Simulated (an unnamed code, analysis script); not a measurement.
## CrCuO2: moments against volume

Aim: follow the moments and energy of CrCuO2 as the cell is scaled, from three starts.

Method: LDA with U = 3.5 eV on Cr d and U = 6 eV on Cu d, PAW set soft_2 (files made for PBE), in the unnamed code.

In doubt: warnings of the run leave room for a lower electronic state (in some of the runs), so energies may not be the lowest and differences between runs may mislead.

**1. Starting point**

It takes space group R-3m (No. 166, trigonal). The conventional cell has a = 2.973 Å, b = 2.973 Å, c = 17.100 Å, α = 90.00°, β = 90.00°, γ = 120.00°. Nearest to Cr lie 6 O at 1.99 Å. Nearest to Cu lie 2 O at 1.85 Å. Nearest to O lie 1 Cu at 1.85 Å and 3 Cr at 1.99 Å. Farther neighbours and most contacts between anions are not listed.

The cell of this run holds 4 atoms, 2 of them with a starting moment; values «a cell» refer to the cell of the run in question.

**2. The collinear state**

The work starts on two spin channels, which tell the size of the moments.

File input.yaml:

```yaml
crystal:
  lattice:
    - [1.4867, 0.8583466452, 5.7]
    - [-1.4867, 0.8583466452, 5.7]
    - [0.0, -1.7166932904, 5.7]
  atoms:
    - { symbol: Cr, position: [0.5, 0.5, 0.5], spin: 3.0 }
    - { symbol: Cu, position: [0.0, 0.0, 0.0], spin: 1.0 }
    - { symbol: O, position: [0.10792, 0.10792, 0.10792] }
    - { symbol: O, position: [0.89208, 0.89208, 0.89208] }
magnetization:
  spin_polarized: true
kpoints:
  mp_grid: { grid: [6, 6, 6] }
hamiltonian:
  xc: lda
  hubbard:
    sites:
      - { species: Cr, l: d, u_eff: 3.5 }
      - { species: Cu, l: d, u_eff: 6.0 }
scf:
  occupations: { method: fermi_dirac, width: 0.02 }
  max_iter: 120
  convergence: { dr2_threshold: 1.0e-08 }
output:
  write_density: true
  write_potential: true
  elf: true
  volumetric_format: npy
```

Started as:

```bash
> dft run input.yaml --threads 2 --pin off --max-ram 5120MiB --backend cpu --events-out ev --progress --plain --runs-dir out
```

Numbers of over 12 decimals in the logs are rounded to 6 here.

Log:

```text
basis.fft_grid_basis auto: the FFT boxes are laid along the combinations [[1, -1, 0], [0, 1, 0], [0, -1, 1]] of the cell's own vectors, 2.973, 5.953 and 2.973 Å long. The dense box has 20×40×20 points. Along the cell's own vectors, as sized, it would have 40×40×40, 4.00 times as many. Of the 12 symmetry operations that the crystal satisfies within crystal.symmetry.tolerance (time reversal apart; of a slab, those that [...]
Cr: projections on atomic orbitals take those of the free atom [Ne] 3s2 3p6 3d5 4s1, of charge +0.00 (hamiltonian.pseudopotentials.projection_atoms); the dataset's partial waves leave at most 7.0e-7 of an orbital's norm unspanned inside its sphere
Cu: projections on atomic orbitals take those of the free atom [Ne] 3s2 3p6 3d10 4s1, of charge +0.00 (hamiltonian.pseudopotentials.projection_atoms); the dataset's partial waves leave at most 2.0e-6 of an orbital's norm unspanned inside its sphere
O: projections on atomic orbitals take those of the free atom [He] 2s2 2p4, of charge +0.00 (hamiltonian.pseudopotentials.projection_atoms); the dataset's partial waves leave at most 1.9e-8 of an orbital's norm unspanned inside its sphere
Engine: dft, x86_64-unknown-linux-gnu
Pseudopotentials: kind: paw
Pseudopotential: Cr, paw, valence charge 14, recommended cutoff 420 eV (normal), Cr.paw
Pseudopotential: Cu, paw, valence charge 19, recommended cutoff 420 eV (normal), Cu.paw
Pseudopotential: O, paw, valence charge 6, recommended cutoff 420 eV (normal), O.paw
Functional definition: SPW92
  exchange = slater_x
  correlation = pw_c
Crystal: 4 atoms, lattice volume = 43.643 Å³
Basis set: ecut = 420 eV, 817 PW (Γ), FFT grids on a1−a2, a2, −a2+a3
Bands: 30, of which v1, the nominal top of the filled ones, is band 23 counted from 1 (22 counted from 0)
Symmetry: 12 space group operations
Space group: R-3m (ITA 166), of the structure as read, at distance tolerance 3.5e-5 Å
Magnetic group: BNS 166.97 (UNI 1327), of the structure as read, at distance tolerance 3.5e-5 Å
k-points: 32 of 216
Non-local potential: Cr, projectors of the file, l = 0: 3, l = 1: 2, l = 2: 3, l = 3: 1
Non-local potential: Cu, projectors of the file, l = 0: 3, l = 1: 2, l = 2: 3, l = 3: 1
Non-local potential: O, projectors of the file, l = 0: 2, l = 1: 2, l = 2: 1
PAW form: soft (Blöchl's): semilocal exchange-correlation on the pseudo side does not see the compensation charge
PAW frozen core: Cr, regenerated for the run's functional, and the local potential with it (the file was generated under x = pbe(κ = 0.804, μ = 0.219515), c = pbe(β = 0.066725))
PAW frozen core: Cu, regenerated for the run's functional, and the local potential with it (the file was generated under x = pbe(κ = 0.804, μ = 0.219515), c = pbe(β = 0.066725))
PAW frozen core: O, regenerated for the run's functional, and the local potential with it (the file was generated under x = pbe(κ = 0.804, μ = 0.219515), c = pbe(β = 0.066725))
PAW one-centre angular grid: Cr, 590 points (default); XC on 64 Gauss nodes
PAW one-centre angular grid: Cu, 590 points (default); XC on 64 Gauss nodes
PAW one-centre angular grid: O, 110 points (default); XC on 64 Gauss nodes
Initial density: superposition of atomic densities (chi_scale 0.1, normalization cell, long waves kept (reshape's long-wave potential 0.32 eV rms))
Starting moments: Σ|m| = 4 μB on 2 of 4 sites
Initial wavefunctions: pseudopotential atomic-orbital guess
Functional: x = slater, c = lda
SCF iter   1: F=—  HF=-10985.588679 eV  |F-HF|=—  |Δ(HF+E_count)|=         —  Δρ=9.08e-2 (↑6.99e-2 ↓9.08e-2)  dr2=1.85e0  dr2_m=2.18e0  M=3.000 μB ∫|m|=3.371 μB  β_m=0.30  ethr=3.10e-3  ⟨swp⟩=5.0  Hψ=6553  notcnv=0
preconditioner: auto → none  [insulator: Δε(μ)=0.341 eV  Ē_g=12.452 eV  σ=0.020 eV  W_gap=1.00  n_scr=16 (ndim 8)  ℏωp=30.3 eV  f_vac=0.000  D(μ)=0.00/eV (n_scr^D=0)  ε∞_Penn≈6.9]
SCF iter   2: F=—  HF=-10986.081257 eV  |F-HF|=—  |Δ(HF+E_count)|=   4.93e-1  Δρ=7.16e-2 (↑7.16e-2 ↓4.06e-2)  dr2=3.93e-1  dr2_m=1.13e0  M=3.000 μB ∫|m|=3.424 μB  β_m=0.30  ethr=3.10e-3  ⟨swp⟩=2.0  Hψ=3228  notcnv=0  defer=112
SCF iter   3: F=—  HF=-10986.426297 eV  |F-HF|=—  |Δ(HF+E_count)|=   3.45e-1  Δρ=4.30e-2 (↑4.30e-2 ↓3.91e-2)  dr2=1.33e-1  dr2_m=6.02e-1  M=3.000 μB ∫|m|=3.337 μB  β_m=0.30  ethr=8.73e-4  ⟨swp⟩=2.0  Hψ=3385  notcnv=0  defer=109
SCF iter   4: F=—  HF=-10986.667620 eV  |F-HF|=—  |Δ(HF+E_count)|=   2.41e-1  Δρ=3.17e-2 (↑3.17e-2 ↓2.56e-2)  dr2=3.47e-2  dr2_m=3.15e-1  M=3.000 μB ∫|m|=3.326 μB  β_m=0.30  ethr=2.94e-4  ⟨swp⟩=2.3  Hψ=3086  notcnv=0  defer=109
SCF iter   5: F=—  HF=-10986.776804 eV  |F-HF|=—  |Δ(HF+E_count)|=   1.09e-1  Δρ=2.31e-2 (↑2.31e-2 ↓1.80e-2)  dr2=7.71e-3  dr2_m=1.68e-1  M=3.000 μB ∫|m|=3.290 μB  β_m=0.30  ethr=7.72e-5  ⟨swp⟩=2.8  Hψ=3472  notcnv=0  defer=108
SCF iter   6: F=—  HF=-10986.835944 eV  |F-HF|=—  |Δ(HF+E_count)|=   5.91e-2  Δρ=1.68e-2 (↑1.68e-2 ↓1.34e-2)  dr2=4.09e-3  dr2_m=9.08e-2  M=3.000 μB ∫|m|=3.269 μB  β_m=0.30  ethr=1.71e-5  ⟨swp⟩=2.0  Hψ=2264  notcnv=0  defer=108
SCF iter   7: F=—  HF=-10986.868828 eV  |F-HF|=—  |Δ(HF+E_count)|=   3.29e-2  Δρ=1.12e-2 (↑1.12e-2 ↓1.12e-2)  dr2=7.17e-3  dr2_m=4.86e-2  M=3.000 μB ∫|m|=3.260 μB  β_m=0.30  ethr=9.09e-6  ⟨swp⟩=2.3  Hψ=3493  notcnv=0  defer=111
SCF iter   8: F=—  HF=-10986.884183 eV  |F-HF|=—  |Δ(HF+E_count)|=   1.54e-2  Δρ=8.50e-3 (↑8.50e-3 ↓8.02e-3)  dr2=4.32e-4  dr2_m=2.72e-2  M=3.000 μB ∫|m|=3.243 μB  β_m=0.30  ethr=9.09e-6  ⟨swp⟩=2.3  Hψ=3244  notcnv=0  defer=110
SCF iter   9: F=—  HF=-10986.894009 eV  |F-HF|=—  |Δ(HF+E_count)|=   9.83e-3  Δρ=6.39e-3 (↑6.39e-3 ↓5.98e-3)  dr2=5.13e-4  dr2_m=1.52e-2  M=3.000 μB ∫|m|=3.232 μB  β_m=0.30  ethr=9.59e-7  ⟨swp⟩=2.1  Hψ=3012  notcnv=0  defer=110
Mixer restart at iter 9: flushing history
spin-set hold released at iteration 9 (site moments contracting): the magnetisation degrees of freedom join the quasi-Newton model from the next iteration; the mixer history was flushed
SCF iter  10: F=—  HF=-10986.899361 eV  |F-HF|=—  |Δ(HF+E_count)|=   5.35e-3  Δρ=4.71e-3 (↑4.71e-3 ↓4.52e-3)  dr2=3.13e-5  dr2_m=8.52e-3  M=3.000 μB ∫|m|=3.224 μB  β_m=0.65  ethr=9.59e-7  ⟨swp⟩=2.1  Hψ=3213  notcnv=0  defer=110
SCF iter  11: F=—  HF=-10986.908255 eV  |F-HF|=—  |Δ(HF+E_count)|=   8.89e-3  Δρ=3.47e-3 (↑3.47e-3 ↓1.35e-3)  dr2=1.02e-2  dr2_m=5.46e-4  M=3.000 μB ∫|m|=3.199 μB  β_m=0.45  ethr=6.95e-8  ⟨swp⟩=3.0  Hψ=4356  notcnv=0  defer=110
SCF iter  12: F=—  HF=-10986.906299 eV  |F-HF|=—  |Δ(HF+E_count)|=   1.96e-3  Δρ=6.48e-4 (↑5.91e-4 ↓6.48e-4)  dr2=1.40e-5  dr2_m=1.48e-4  M=3.000 μB ∫|m|=3.202 μB  β_m=0.73  ethr=6.95e-8  ⟨swp⟩=3.0  Hψ=4399  notcnv=0  defer=110
SCF iter  13: F=—  HF=-10986.906452 eV  |F-HF|=—  |Δ(HF+E_count)|=   1.53e-4  Δρ=5.13e-4 (↑4.81e-4 ↓5.13e-4)  dr2=2.22e-4  dr2_m=2.12e-5  M=3.000 μB ∫|m|=3.198 μB  β_m=0.65  ethr=3.10e-8  ⟨swp⟩=2.4  Hψ=3490  notcnv=0  defer=110
SCF iter  14: F=—  HF=-10986.906439 eV  |F-HF|=—  |Δ(HF+E_count)|=   1.40e-5  Δρ=3.97e-4 (↑3.97e-4 ↓3.28e-4)  dr2=1.28e-4  dr2_m=7.99e-6  M=3.000 μB ∫|m|=3.197 μB  β_m=0.50  ethr=3.10e-8  ⟨swp⟩=3.0  Hψ=3770  notcnv=0  defer=110
SCF iter  15: F=—  HF=-10986.906415 eV  |F-HF|=—  |Δ(HF+E_count)|=   2.33e-5  Δρ=1.68e-4 (↑1.68e-4 ↓1.45e-4)  dr2=2.26e-5  dr2_m=1.71e-6  M=3.000 μB ∫|m|=3.196 μB  β_m=0.73  ethr=3.10e-8  ⟨swp⟩=2.0  Hψ=3290  notcnv=0  defer=110
SCF iter  16: F=—  HF=-10986.906411 eV  |F-HF|=—  |Δ(HF+E_count)|=   4.58e-6  Δρ=3.92e-5 (↑3.92e-5 ↓3.00e-5)  dr2=1.46e-6  dr2_m=8.98e-8  M=3.000 μB ∫|m|=3.195 μB  β_m=0.58  ethr=3.10e-8  ⟨swp⟩=2.0  Hψ=2460  notcnv=0  defer=110
SCF iter  17: F=—  HF=-10986.906410 eV  |F-HF|=—  |Δ(HF+E_count)|=   3.03e-7  Δρ=5.25e-6 (↑4.77e-6 ↓5.25e-6)  dr2=1.61e-8  dr2_m=4.32e-9  M=3.000 μB ∫|m|=3.195 μB  β_m=0.70  ethr=3.25e-9  ⟨swp⟩=2.0  Hψ=2396  notcnv=0  defer=110
SCF iter  18: F=-10986.906410 eV  HF=-10986.906410 eV  |F-HF|=4.26e-10  |Δ(HF+E_count)|=  2.44e-10  Δρ=1.39e-6 (↑1.39e-6 ↓9.10e-7)  dr2=9.06e-10  dr2_m=3.54e-10  M=3.000 μB ∫|m|=3.195 μB  ethr=2.22e-11  ⟨swp⟩=7.8  Hψ=5208  notcnv=0
SCF 1 converged in 18 iterations: F = -10986.906410 eV  dr2 = 9.06e-10
  greatest PAW one-centre occupation: 1.000 electrons in one spin orbital (limit 2), on the Cr atom at site 0 (counted from 0), in its partial waves of l = 0
SCF converged after 18 iterations
Magnetization: 3.0000 μB (24.0000 up, 21.0000 down)
Absolute magnetization: 3.1960 μB (∫|ρ↑−ρ↓|, with the PAW one-centre terms)
Spin contamination: 0.0361 ħ² per cell (⟨S²⟩ above its minimum at these occupations)
Per-site moments (μB) at R_I (Å): [(2.479419, 0.820470), (-0.00153596, 0.761241), (-0.036492, 0.761241), (-0.036492, 0.761241)]
Free energy (F): -10986.906410 eV
Harris-Foulkes:  -10986.906410 eV  (|F-HF|=4.26e-10)
Internal energy: -10986.906410 eV  (E = F + TS)
E sigma→0 (E₀):  -10986.906410 eV
Fermi energy:    11.386460 eV
--- Per-component energies (eV) ---
  E_band       = -702.018968
  E_kinetic    = 989.119277
  E_local      = -6921.430407  (includes V_loc(G=0)·N_el)
  E_nonlocal   = 589.858674
  E_hartree    = 2963.586504
  E_xc         = -368.972269
  E_vxc        = -474.986690  (∫ρ·V_xc dr)
  E_hubbard    = 2.525609  (on-site DFT+U / exact-exchange correction)
  E_vhub       = -31.896973  (the Hubbard potential's part of the band-sum identity)
  E_paw        = -3037.197499  (= ΣΔE_a)
  E_vpaw       = -779.862318  (= ΣTr[D̂ρ^β])
  E_aug_tail   = 0.005553  (compensation charges beyond the density's cutoff)
  E_ewald      = -5205.410481
  E_core_change = 1.008628  (= ΣΔE_core)
  E_smearing   = -0.000000  (= −TS)
  E_closure    = -0.000000  (closes the sum)
  Σ components = -10986.906410   (vs F -10986.906410, Δ=0.00e0)
--- Band table (eV; the first three rows and the last of 64) ---
  k-point 0 ↑: bands = [... 19 lower, 8.6730, 8.6730, 8.6756, 8.6756, 9.3413, 13.2999, 14.2055, 14.2055, ... 3 higher]
  k-point 1 ↑: bands = [... 19 lower, 7.7242, 8.1397, 9.2115, 9.4902, 9.5576, 13.4845, 13.8564, 14.0747, ... 3 higher]
  k-point 2 ↑: bands = [... 19 lower, 8.0393, 8.5927, 9.4170, 9.6376, 9.6966, 13.3252, 13.9544, 14.1856, ... 3 higher]
  k-point 31 ↓: bands = [... 19 lower, 9.4335, 9.4335, 14.0752, 14.0752, 14.5398, 14.7147, 15.9038, 15.9038, ... 3 higher]
Occupation matrices written to <dir>
```

Wall time 15 s (2 threads of Intel Xeon at 2.10GHz (Emerald Rapids), shared host); peak memory 0.42 GiB; 22 s of CPU time.

The column dr2 measures how far the density is from self-consistency, as an energy; F and HF (Harris–Foulkes) agree once it is small.

Spin moment in the atom's sphere by atom:

| atom | spin moment in the atom's sphere (μB) |
| --- | --- |
| Cr1 | 2.48 |
| Cu2 | 0.00 |
| O3 | -0.04 |
| O4 | -0.04 |

Tables count atoms from 1; parts of the log count from 0.

The run ends ferromagnetic, with a net moment of 3 μB a cell. With one Cr atom carrying the moment, parallel order of its images is forced by the cell, not found.

Spin density in the ac plane of the conventional cell at fractional y = 0.000, with atoms of Cr and Cu and O within 0.2 Å of it.

Ten even steps from '_' (-0.1 e/Å³) to '@' (3.1 e/Å³), each cell a mean:
```
____________________________
____________________________
____________________________
____________________________
____________________________
____________________________
____________________________
____________________________
____________________________
____________________________
..________________________..
@@##--..______________::==%%
##++::..______________..--++
____________________________
____________________________
____________________________
____________________________
____________________________
____________________________
____________________________
____________________________
____________________________
____________________________
____________________________
```
Columns run along a (3.0 Å), rows up along c (17.1 Å), edges of the conventional cell, whose origin can differ from the input's. Atoms in or near the plane, at fractional coordinates: Cr at (0.00, 0.50), Cu at (0.00, 0.00), O at (0.00, 0.11), O at (0.00, 0.89).

Valence density in the ac plane of the conventional cell at fractional y = 0.000, with atoms of Cr and Cu and O within 0.2 Å of it. It is the smooth field of the valence electrons, not physical close to the nuclei.

Values in e/Å³, 24 rows by 14 columns, each cell a mean:
```
20 13  5  1  0  0  0  0  0  0  1  2  6 15
 2  2  1  1  0  0  0  0  0  0  0  1  1  2
 7  5  3  1  1  0  0  0  0  0  1  2  4  6
 2  1  1  1  0  0  0  1  0  0  0  1  1  1
 0  0  0  0  0  0  1  1  1  0  0  0  0  0
 0  0  0  0  0  0  0  1  0  0  0  0  0  0
 0  0  0  0  0  0  0  0  0  0  0  0  0  0
 0  0  0  0  0  0  0  1  0  0  0  0  0  0
 0  0  0  0  0  0  0  0  0  0  0  0  0  0
 0  0  0  0  0  0  0  0  0  0  0  0  0  0
 1  1  0  0  0  0  0  0  0  0  0  0  0  1
14 11  6  2  1  0  0  0  0  0  1  3  7 12
10  7  4  1  0  0  0  0  0  0  1  2  4  8
 0  0  0  0  0  0  0  0  0  0  0  0  0  0
 0  0  0  0  0  0  0  0  0  0  0  0  0  0
 0  0  0  0  0  0  0  1  0  0  0  0  0  0
 0  0  0  0  0  0  0  0  0  0  0  0  0  0
 0  0  0  0  0  0  0  0  0  0  0  0  0  0
 0  0  0  0  0  0  1  1  1  0  0  0  0  0
 0  0  0  0  0  0  1  1  1  0  0  0  0  0
 3  2  1  1  0  0  0  0  0  0  0  1  2  2
 6  5  3  1  0  0  0  0  0  0  1  2  3  5
 2  1  1  0  0  0  0  0  0  0  0  0  1  1
35 22  8  2  1  0  0  0  0  0  1  3 10 25
```
Columns run along a (3.0 Å), rows up along c (17.1 Å), edges of the conventional cell, whose origin can differ from the input's. Atoms in or near the plane, at fractional coordinates: Cr at (0.00, 0.50), Cu at (0.00, 0.00), O at (0.00, 0.11), O at (0.00, 0.89).

ELF in the ac plane of the conventional cell at fractional y = 0.000, with atoms of Cr and Cu and O within 0.2 Å of it. It is the smooth field of the valence electrons, not physical close to the nuclei.

Values, 24 rows by 14 columns, each cell a mean:
```
0.47 0.39 0.28 0.20 0.16 0.14 0.11 0.10 0.12 0.14 0.17 0.21 0.29 0.41
0.54 0.54 0.51 0.43 0.30 0.17 0.08 0.05 0.09 0.20 0.34 0.45 0.51 0.53
0.50 0.62 0.76 0.76 0.56 0.29 0.12 0.09 0.15 0.34 0.62 0.78 0.74 0.59
0.59 0.58 0.52 0.38 0.22 0.15 0.18 0.21 0.18 0.16 0.25 0.42 0.54 0.59
0.09 0.09 0.10 0.13 0.18 0.22 0.26 0.27 0.25 0.21 0.16 0.11 0.09 0.09
0.03 0.04 0.08 0.19 0.34 0.47 0.56 0.58 0.54 0.44 0.28 0.14 0.06 0.03
0.04 0.04 0.06 0.10 0.15 0.19 0.22 0.23 0.22 0.18 0.13 0.08 0.06 0.04
0.09 0.10 0.12 0.14 0.16 0.17 0.18 0.18 0.18 0.17 0.15 0.13 0.11 0.10
0.08 0.09 0.11 0.13 0.14 0.15 0.16 0.16 0.16 0.15 0.14 0.12 0.10 0.09
0.05 0.06 0.08 0.12 0.19 0.26 0.30 0.31 0.29 0.24 0.16 0.10 0.07 0.06
0.28 0.23 0.17 0.19 0.32 0.47 0.57 0.60 0.56 0.44 0.26 0.15 0.18 0.24
0.85 0.79 0.64 0.39 0.19 0.18 0.23 0.25 0.22 0.17 0.23 0.46 0.67 0.81
0.76 0.68 0.52 0.31 0.20 0.24 0.33 0.36 0.31 0.23 0.20 0.35 0.55 0.70
0.17 0.14 0.12 0.16 0.31 0.47 0.57 0.59 0.55 0.45 0.29 0.16 0.13 0.15
0.05 0.06 0.07 0.10 0.15 0.19 0.22 0.23 0.21 0.18 0.14 0.10 0.07 0.06
0.09 0.10 0.12 0.14 0.16 0.17 0.18 0.18 0.18 0.17 0.15 0.13 0.12 0.10
0.08 0.09 0.10 0.13 0.14 0.15 0.16 0.17 0.16 0.15 0.14 0.12 0.10 0.09
0.03 0.03 0.06 0.10 0.18 0.25 0.31 0.32 0.30 0.24 0.16 0.09 0.05 0.03
0.03 0.04 0.08 0.17 0.32 0.45 0.54 0.57 0.53 0.44 0.30 0.16 0.08 0.04
0.17 0.15 0.12 0.11 0.14 0.17 0.21 0.22 0.20 0.17 0.13 0.12 0.13 0.16
0.65 0.67 0.65 0.52 0.30 0.18 0.17 0.18 0.16 0.19 0.36 0.56 0.66 0.66
0.53 0.64 0.76 0.75 0.56 0.30 0.12 0.08 0.14 0.34 0.62 0.77 0.74 0.61
0.42 0.41 0.37 0.31 0.22 0.14 0.08 0.06 0.08 0.15 0.24 0.33 0.38 0.42
0.63 0.52 0.34 0.22 0.18 0.15 0.12 0.11 0.13 0.16 0.19 0.24 0.38 0.55
```
Columns run along a (3.0 Å), rows up along c (17.1 Å), edges of the conventional cell, whose origin can differ from the input's. Atoms in or near the plane, at fractional coordinates: Cr at (0.00, 0.50), Cu at (0.00, 0.00), O at (0.00, 0.11), O at (0.00, 0.89).

The cell's volume is scaled by the factor named; fractional positions stay, and energies count from the lowest run.

**3. Factor 0.7, typed moments**

Three starts at each size show whether high-spin, low-spin and non-magnetic states coexist. One mesh, built for the smallest cell, and one cutoff serve all sizes, so that energies can be subtracted.

input.yaml, the sections that differ from step 2:

```yaml
crystal:
  lattice:
    - [1.32004688, 0.76212942, 5.06105281]
    - [-1.32004688, 0.76212942, 5.06105281]
    - [0.0, -1.52425884, 5.06105281]
  atoms:
    - { symbol: Cr, position: [0.5, 0.5, 0.5], spin: 3.0 }
    - { symbol: Cu, position: [0.0, 0.0, 0.0], spin: 1.0 }
    - { symbol: O, position: [0.10792, 0.10792, 0.10792] }
    - { symbol: O, position: [0.89208, 0.89208, 0.89208] }
kpoints:
  mp_grid: { grid: [7, 7, 7] }
basis:
  ecutwfc: 420.0
output:
  stress: true
# magnetization, hamiltonian, scf: as in step 2
```

Started as:

```bash
> dft run input.yaml --threads 1 --pin off --max-ram 2560MiB --backend cpu --events-out ev --progress --plain --runs-dir out
```

Log:

```text
Warning: output.stress: scf.convergence.dr2_threshold = 1e-8 eV is looser than the 4e-10 eV advised for a printed stress (1e-10 eV for each atom of the cell: 4). What an SCF threshold leaves in a stress goes as its square root, and in the free energy as the threshold itself, and one threshold admits the most on a small cell: [figures from the program's tests cut] Set scf.convergence.dr2_threshold to 4e-10 eV or tighter. The threshold is an SCF's pass mark: one that does not reach it within its budget of iterations ends unconverged, or closes short of it on a stop that the run arms, and scf.convergence.dr2_threshold's page says what that costs each kind of run
[...]
Crystal: 4 atoms, lattice volume = 30.550 Å³
Basis set: ecut = 420 eV, 611 PW (Γ), FFT grids on a1−a3, a2−a3, a3
Bands: 30, of which v1, the nominal top of the filled ones, is band 23 counted from 1 (22 counted from 0)
Symmetry: 12 space group operations
[...]
k-points: 44 of 343
[...]
Starting moments: Σ|m| = 4 μB on 2 of 4 sites
[...]
iter 1 solved again at ethr=2.80e-3 eV; its pass at ethr=3.10e-3 eV (dr2=1.26e0 eV) is discarded
[...]
SCF iter  15: F=-10983.233777 eV  HF=-10983.233777 eV  |F-HF|=2.73e-10  |Δ(HF+E_count)|=  9.22e-10  Δρ=2.72e-6 (↑2.27e-6 ↓2.72e-6)  dr2=4.95e-10  dr2_m=1.53e-9  M=3.000 μB ∫|m|=3.006 μB  ethr=2.22e-11  ⟨swp⟩=3.1  Hψ=10397  notcnv=0
SCF 1 converged in 15 iterations: F = -10983.233777 eV  dr2 = 4.95e-10
[...]
SCF converged after 15 iterations
Magnetization: 3.0000 μB (24.0000 up, 21.0000 down)
Absolute magnetization: 3.0069 μB (∫|ρ↑−ρ↓|, with the PAW one-centre terms)
[...]
Per-site moments (μB) at R_I (Å): [(2.130702, 0.728499), (0.022184, 0.675909), (0.050913, 0.675909), (0.050913, 0.675909)]
Free energy (F): -10983.233777 eV
[...]
Internal energy: -10983.233777 eV  (E = F + TS)
E sigma→0 (E₀):  -10983.233777 eV
Fermi energy:    19.116084 eV
[...]
--- Stress (GPa, compression-positive) ---
      116.093143       0.000000       0.000000
       -0.000000     116.093143       0.000000
        0.000000      -0.000000     170.881575
  P = ⅓ Tr σ = 134.3560 GPa (1343.560 kbar)
Occupation matrices written to <dir>
```

Wall time 20 s (1 thread); peak memory 0.43 GiB.

It ends ferromagnetic, with 2.13 μB on the largest site.

(Part 1 of 2 ends here.)

[Logs and program files are shortened in this print: banners, set-up blocks, solver, clock and traceback lines can be left out without a mark of their own.]

[Logs are printed without paths, hosts, clocks, repeated set-up lines and the standing remarks that a program may print on its own settings, such as how far it seeks lower states.]

[Hosts, paths, dates, database ids (printed as entryN), source tags and the programs' standing remarks are cut or masked in the printed files.]

[Where the input sets lower_state_search to off, the program did not look for lower states, so one may exist.]
